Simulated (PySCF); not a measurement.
Gas-phase reaction: 2 InCH3 + 5 C2H6 → 2 InH3 + 3 C4H10 (isobutane)

Energies from PySCF, thermal terms from the rigid-rotor harmonic-oscillator model, ideal gas at 1 bar. † marks an energy on the PBE0/def2-TZVP geometry and frequencies; other levels use their own. MP2 and CCSD(T) freeze the core. All species are closed-shell singlets. In: scalar-relativistic def2 core potential, no spin-orbit coupling. InCH3, InH3: computed as isolated molecules; such fragments, hydroxides, amides, oligomers or adducts are transient or little studied in the gas. MP2 isn't extrapolated to the basis-set limit. CCSD(T) isn't extrapolated to the basis-set limit.

| level | ΔH°(298 K), kJ |
|---|---|
| CCSD(T)/def2-SVP† | 69 |
| HF/def2-TZVP† | [?] |
| M06-2X/def2-TZVP† | [?] |
| MP2/def2-TZVPP† | 109 |
| PBE0/def2-SVP† | [?] |
| PBE0/def2-TZVP | 107 |

What belongs in the gaps?


- HF/def2-TZVP†, ΔH°(298 K), kJ: 130
- M06-2X/def2-TZVP†, ΔH°(298 K), kJ: 118
- PBE0/def2-SVP†, ΔH°(298 K), kJ: 83
